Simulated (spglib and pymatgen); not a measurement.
**Ga₄Hg₁₁(AsBr₄)₄ in C2/m**

Space group C2/m (No. 12); a = 13.7790 Å, b = 7.8536 Å, c = 23.3237 Å, α = γ = 90.00°, β = 98.64°

```csv
atom,site,symmetry,x,y,z
Ga,4i,m,0.3613,0.0000,0.1096
Ga,4i,m,0.2408,0.0000,0.6140
Hg,4i,m,0.0317,0.0000,0.1164
Hg,4i,m,0.2335,0.0000,0.2830
Hg,4i,m,0.4708,0.0000,0.4427
Hg,8j,1,0.0160,0.2510,0.7208
Hg,2a,2/m,0.0000,0.0000,0.0000
As,4i,m,0.0571,0.0000,0.2314
As,4i,m,0.4136,0.0000,0.3301
Br,8j,1,0.2914,0.2421,0.1492
Br,4i,m,0.0714,0.0000,0.5793
Br,4i,m,0.0311,0.5000,0.1489
Br,8j,1,0.1821,0.2520,0.4151
Br,4i,m,0.2625,0.0000,0.7167
Br,4i,m,0.3370,0.0000,0.0091
```

Q: Decompose the zone-centre vibrations into irreducible representations and say which are IR or Raman active.

A: Point group 2/m, 35 atoms in the primitive cell, 105 modes. Γ = 31Ag + 20Bg + 21Au + 33Bu. Acoustic: Au + 2Bu. IR active: 20Au + 31Bu. Raman active: 31Ag + 20Bg. Silent: none. (Labels as in phonopy's character tables, standard setting.)

Q: Can this crystal be polar, piezoelectric or chiral, and how many independent tensor components has it?

A: Point group: 2/m
Centre of inversion: yes
Chiral (Sohncke) group: no
Spontaneous polarisation: forbidden
Dielectric tensor: 4 independent; non-zero ε11, ε22, ε33, ε13
Piezoelectric tensor: all zero
Elastic tensor: 13 independent; non-zero C11, C12, C13, C15, C22, C23, C25, C33, C35, C44, C46, C55, C66

(Cartesian frame: b along y, a along x; Voigt indices.)

The structure is the DFT-relaxed one (GGA, GGA+U or r2SCAN) of Materials Project entry mp-669455. (spglib and pymatgen; tolerance 0.01 Å.)
